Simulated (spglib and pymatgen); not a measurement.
```cif
data_Cu6Se6
_chemical_formula_sum 'Cu6 Se6'
_space_group_name_H-M_alt 'P63/mmc'
_space_group_IT_number 194
_space_group_name_Hall '-P 6c 2c'
_cell_length_a 4.02085
_cell_length_b 4.02085
_cell_length_c 17.48459
_cell_angle_alpha 90.000
_cell_angle_beta 90.000
_cell_angle_gamma 120.000
loop_
_atom_site_label
_atom_site_type_symbol
_atom_site_symmetry_multiplicity
_atom_site_Wyckoff_symbol
_atom_site_fract_x
_atom_site_fract_y
_atom_site_fract_z
_atom_site_occupancy
Cu1 Cu 2 d 0.66667 0.33333 0.25000 1
Cu2 Cu 4 f 0.33333 0.66667 0.10774 1
Se1 Se 2 c 0.33333 0.66667 0.25000 1
Se2 Se 4 e 0.00000 0.00000 0.06946 1
```

### Question
Do the factor-group analysis of the Γ-point phonons.

### Answer
Point group 6/mmm, 12 atoms in the primitive cell, 36 modes. Γ = 2A1g + 4B1g + 2E1g + 4E2g + 4A2u + 2B2u + 4E1u + 2E2u. Acoustic: A2u + E1u. IR active: 3A2u + 3E1u. Raman active: 2A1g + 2E1g + 4E2g. Silent: 4B1g + 2B2u + 2E2u. (Labels as in phonopy's character tables, standard setting.)

Coordinates from mp-488 of the Materials Project (computed, not measured). Worked out with spglib and pymatgen to 0.01 Å.
